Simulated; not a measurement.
# Worked example: self-consistent single point of Nb (Im-3m, 1 atom in the cell) in the unnamed code

Level of theory: PBE, PAW files (plane waves; the unnamed code).

The input file:

Input for the unnamed code:
```yaml
# Nb
crystal:
  lattice:
    - [-1.658250, 1.658250, 1.658250]
    - [1.658250, -1.658250, 1.658250]
    - [1.658250, 1.658250, -1.658250]
  atoms:
    - { symbol: Nb, position_ang: [0.000000, 0.000000, 0.000000] }
basis:
  ecutwfc: 420.0 eV
kpoints:
  mp_grid: { grid: [14, 14, 14] }
hamiltonian:
  xc: pbe
  pseudopotentials: { paw: { folder: ./paw }, kind: paw }
scf:
  occupations: { method: fermi_dirac, width: 0.1 eV }
output:
  forces: true
  eigenvalues: true
  stress: true
```

Output, abridged:

```
WARN dft: RAYON_NUM_THREADS=1 ignored (pool sized by the plan → 1); use --threads N
Pseudopotentials: kind: paw
Pseudopotential: Nb, paw, valence charge 13
Crystal: 1 atoms, lattice volume = 18.239 Å³
Basis set: ecut = 420 eV, 369 PW (Γ), exchange–correlation on 40×40×40 points (8 copies of the dense FFT grid, shifted against one another)
Bands: 11, of which v1, the nominal top of the filled ones, is band 7 counted from 1 (6 counted from 0)
Symmetry: 48 space group operations
Space group: Im-3m (ITA 229), of the structure as read, at distance tolerance 2.6e-5 Å
k-points: 104 of 2744
Initial density: superposition of atomic densities (chi_scale 0.1, normalization cell)
Initial wavefunctions: pseudopotential atomic-orbital guess
Eigensolver: davidson
Functional: x = pbe(κ = 0.804, μ = 0.2195149727645171), c = pbe(β = 0.06672455060314922)
SCF iter   1: F=—  HF=-4552.797146 eV  |F-HF|=—  |Δ(HF+E_count)|=         —  Δρ=7.79e-2  dr2=1.26e0  ethr=3.10e-3  ⟨swp⟩=5.0  Hψ=6201  notcnv=0
all-band conjugate gradients solve this SCF's bands
preconditioner: auto → none
SCF iter   2: F=—  HF=-4552.342855 eV  |F-HF|=—  |Δ(HF+E_count)|=   4.54e-1  Δρ=2.52e-2  dr2=5.15e-2  ethr=3.10e-3  ⟨swp⟩=2.4  Hψ=3009  notcnv=0  defer=7
SCF iter   3: F=—  HF=-4552.337694 eV  |F-HF|=—  |Δ(HF+E_count)|=   5.16e-3  Δρ=9.72e-3  dr2=6.43e-3  ethr=3.96e-4  ⟨swp⟩=1.5  Hψ=1217  notcnv=0  defer=7
SCF iter   4: F=—  HF=-4552.337750 eV  |F-HF|=—  |Δ(HF+E_count)|=   5.67e-5  Δρ=4.59e-4  dr2=1.14e-5  ethr=4.94e-5  ⟨swp⟩=1.2  Hψ=1239  notcnv=0  defer=7
SCF iter   5: F=—  HF=-4552.337777 eV  |F-HF|=—  |Δ(HF+E_count)|=   2.66e-5  Δρ=7.37e-5  dr2=1.95e-7  ethr=8.79e-8  ⟨swp⟩=2.0  Hψ=1729  notcnv=0  defer=7
SCF iter   6: F=-4552.337777 eV  HF=-4552.337777 eV  |F-HF|=2.95e-9  |Δ(HF+E_count)|=   5.76e-9  Δρ=9.96e-6  dr2=6.28e-9  ethr=7.69e-10  ⟨swp⟩=5.2  Hψ=4893  notcnv=0
SCF 1 converged in 6 iterations: F = -4552.337777 eV  dr2 = 6.28e-9
SCF converged after 6 iterations
Free energy (F): -4552.337777 eV
Harris-Foulkes:  -4552.337777 eV  (|F-HF|=2.95e-9)
Internal energy: -4552.286342 eV  (E = F + TS)
E sigma→0 (E₀):  -4552.312059 eV
Entropy (-TS):   -0.051435 eV (-51.435 meV/atom)
Fermi energy:    17.557026 eV
--- Per-component energies (eV) ---
  E_band       = -70.549567
  E_kinetic    = 373.046248
  E_local      = -654.191854  (includes V_loc(G=0)·N_el)
  E_nonlocal   = 94.876216
  E_hartree    = 217.059566
  E_xc         = -165.716349
  E_vxc        = -200.636618  (∫ρ·V_xc dr)
  E_paw        = -3082.184497  (= ΣΔE_a)
  E_vpaw       = -117.763673  (= ΣTr[D̂ρ^β])
  E_aug_tail   = 0.000039  (compensation charges beyond the density's cutoff)
  E_ewald      = -1335.175710
  E_smearing   = -0.051435  (= −TS)
  E_closure    = -0.000000  (closes the sum)
  Σ components = -4552.337777   (vs F -4552.337777, Δ=0.00e0)
--- Forces (eV/Å), atoms counted from 1 ---
  atom   1  Nb    -0.00000000     0.00000000     0.00000000
  max |Σ_I F_I| component: 3.95e-32 eV/Å
--- Stress (GPa, compression-positive) ---
       -0.537009       0.000000       0.000000
        0.000000      -0.537009      -0.000000
        0.000000      -0.000000      -0.537009
  P = ⅓ Tr σ = -0.5370 GPa (-5.370 kbar)
  The stress holds the Pulay correction. Without it, at fixed plane waves, as pw.x and ABINIT print it: P = -0.5583 GPa
--- Band table (eV; the first three rows and the last of 104) ---
  k-point 0: bands = ["-36.8224", "-12.1574", "-12.1574", "-12.1574", "11.6487", "17.9011", "17.9011", "17.9011", "20.7692", "20.7692", "31.6395"]
  k-point 1: bands = ["-36.8110", "-12.2270", "-12.1786", "-12.1579", "11.8554", "17.7744", "17.8699", "18.0995", "20.5791", "20.7703", "31.8057"]
  k-point 2: bands = ["-36.7790", "-12.4189", "-12.2376", "-12.1595", "12.4290", "17.4411", "17.7251", "18.6822", "20.2589", "20.7892", "32.1414"]
  k-point 103: bands = ["-36.4232", "-13.0526", "-13.0526", "-13.0526", "13.8820", "13.8820", "23.0523", "23.0523", "23.0523", "26.4984", "26.4984"]
```

The run converged in 6 iterations.

The starting cell has typed, rounded lattice constants, without a prior relaxation at this level. Its lattice was rescaled by up to half a per cent. Spin polarisation is off. The unnamed code's pressure includes its estimate of the finite-basis (Pulay) stress.
